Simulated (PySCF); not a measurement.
Gas-phase reaction: O + 4 SiF3 → SiO + 3 SiF4

Computed with PySCF (xtb for GFN2) and rigid-rotor harmonic-oscillator thermochemistry at 1 bar. 'Table' is the NASA 1993 thermochemical table (part measured, part estimated). After a fit of one offset per element over all species, the range-separated, M06-2X, PBE0/def2-QZVP and CCSD(T)/def2-TZVPP enthalpies, where run, lie to one side of the table for SiF3 (+99 kJ/mol): a fault of the table's entry, another state or a shared error of the levels is possible; this was not checked at source. † marks an energy on the PBE0/def2-TZVP geometry and frequencies; other levels use their own. MP2 and CCSD(T) freeze the core. Open shells (unrestricted): O (multiplicity 3, electronic degeneracy 9), SiF3 (multiplicity 2); the rest are closed-shell singlets. GFN2 has no spin-polarisation term. Spin-orbit splitting is ignored; it lowers the true energy and changes the entropy of O. For this reaction the table lies outside the span of B3LYP, CCSD(T), M06-2X, MP2, PBE0, r2SCAN, ωB97M-V, ωB97X-V in their largest bases here; which side is off was not settled. MP2 isn't extrapolated to the basis-set limit; its ΔH°(298 K) is -1152.9 kJ in def2-SVP and -1196.0 kJ in def2-TZVPP. CCSD(T) isn't extrapolated to the basis-set limit; its ΔH°(298 K) is -1130.5 kJ in def2-SVP and -1170.6 kJ in def2-TZVPP. The harmonic model lacks anharmonicity and excited electronic states, which grow with temperature; levels with a mode under 35 cm⁻¹ are left out. The table's entry may be an old estimate for SiF3, SiO (not checked at source). Warning, large T1 diagnostic: SiO (CCSD(T)/def2-TZVPP†).

```
level                ΔH°(298 K), kJ  minus table  ΔG°(1200 K), kJ
-------------------  --------------  -----------  ---------------
table                        -853.1            -           -573.5
CCSD(T)/def2-TZVPP†         -1170.6       -317.5           -891.8
GFN2-xTB                    -1620.9       -767.8          -1358.6
HF/def2-TZVP†                -801.7         51.4           -522.9
MP2/def2-SVP†               -1152.9       -299.8           -874.0
MP2/def2-TZVPP†             -1196.0       -342.9           -917.2
PBE0/def2-TZVP              -1091.0       -237.9           -812.1
r2SCAN/def2-TZVP†           -1093.5       -240.4           -814.6
LDA/def2-TZVP†              -1260.0       -406.9           -981.2
ωB97M-V/def2-TZVP†          -1196.5       -343.4           -917.6
```
